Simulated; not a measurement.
DFT, PBE, plane waves, the program's default PAW files: W(110) slab of 8 layers, 1x1, C adatom, atoms displaced (W8C), unrelaxed, 9 atoms. Basis and mesh were picked for this test and aren't claimed converged.

```json
{
  "cell": "3.17, 2.74, 37.27 Å; 90, 90, 54.7°",
  "distance_to_the_nearest_atom": "2.05 to 2.75 Å",
  "task": "single point",
  "k mesh": "10×10×1",
  "hamiltonian.xc": "pbe",
  "kind_of_files": "paw",
  "scf.occupations.method": "gaussian",
  "scf.occupations.width": "0.05 eV",
  "output.forces": "true",
  "binding of workers (--pin)": "off",
  "k-point pools (--kpoint-pools)": "1",
  "memory maximum (--max-ram)": "8GiB",
  "accuracy": "medium (default)",
  "basis.precision": "auto (default)",
  "basis.xc_grid": "2 (default)",
  "scf.eigensolver.kind": "auto (default)",
  "scf.convergence.dr2_threshold": "1e-07 (default)",
  "scf.lower_state_search": "light (default)",
  "k-points after symmetry": "52",
  "bands_at_the_start": "70",
  "electrons": "116",
  "plane waves at Γ": "5235",
  "cutoff (eV)": "420",
  "FFT grid": "24×20×250",
  "symmetry_operations": "1"
}
```

Settings of this run: scf.mixing.algorithm = auto, scf.mixing.preconditioner = none; 4 threads.

```
iteration  dr2 (eV)     Hψ
---------  --------  -----
1            4.14e1  17622
2            8.52e4  87904
3            1.04e2  43326
4            1.32e1   8988
5            1.07e1   7921
6           9.83e-2   4694
7            7.06e0   7394
8            1.18e0   6986
9           8.68e-2   4625
10          8.42e-3   3905
11          7.31e-2   4578
12          4.32e-2   3825
13          5.20e-3   3785
14          5.08e-3   3977
15          9.94e-5   3953
16          2.17e-4   4851
17          1.48e-5   3901
18          5.15e-6   4784
19          3.84e-6   4319
20          3.29e-6   4209
21          1.03e-6   4058
22          3.20e-6   4239
23          4.15e-7   3738
24          1.96e-6   4126
25          7.17e-8  30044
```

It converged after 25 SCF iterations (all cycles of the run, searches included).

Problem. The cycle is slow. Which setting should be changed?

Solution. Several could match; the one computed here: scf.mixing.preconditioner = auto (default) (10 SCF iterations (all cycles of the run, searches included)) or scf.mixing.preconditioner = ldos (10 SCF iterations (all cycles of the run, searches included)), all else kept. The other changes of this size gave: scf.mixing.preconditioner = local_kerker (21); scf.mixing.algorithm = broyden (32); scf.mixing.preconditioner = kerker_dos (43); scf.mixing.preconditioner = kerker (48). The first change moves the result by: energy under 0.001 meV/atom, forces (largest component) 0.13 meV/Å. Counts are of single runs.

Keys are those of the program.
